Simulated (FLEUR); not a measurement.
A short convergence ladder for LiF (I4mm, 2 atoms in the cell)

```yaml
crystal:
  lattice:
    - [0.00000, 2.02104, 2.02104]
    - [2.02104, 0.00000, 2.02104]
    - [2.02104, 2.02104, 0.00000]
  atoms:
    - { symbol: Li, position: [0.01237, 0.01237, 0.98763] }
    - { symbol: F, position: [0.50000, 0.50000, 0.50000] }
```

Base method: PBE, all-electron FLAPW (FLEUR), scalar-relativistic valence run with FLEUR.

Base settings: Kmax = 4.7 1/bohr; GmaxXC = 18.8 1/bohr; xcFunctional = pbe; jspins = 1; l_soc = F; mode = hist; fermiSmearingEnergy = 0.00183747 Htr; mesh (inpgen div1-3) = 4 4 4; inpgen gamma flag = true; Gmax = 18.8 1/bohr.

**The density cutoff**

Moved along: GmaxXC.

The mesh stays at the base's, so the ladder's end is converged at best in this setting alone.

```csv
Gmax,free energy less the last step's (meV/atom)
9.4 1/bohr,-0.81
10.5 1/bohr,-0.20
11.5 1/bohr,-0.07
13.3 1/bohr,-0.24
14.9 1/bohr,-0.17
16.3 1/bohr,-0.09
18.8 1/bohr,0.00
```

Coarsest Gmax that holds the free energy within 0.5 meV/atom of the last step, with all finer ones: 10.5 1/bohr; the step before is off by 0.81 meV/atom.

On the base run: the starting cell has typed, rounded lattice constants, without a prior relaxation at this level. Its lattice was rescaled by up to half a per cent. One atom was moved a little off its site on purpose. Values depend on the basis (sphere radii, cutoffs, local orbitals), which need not be converged.
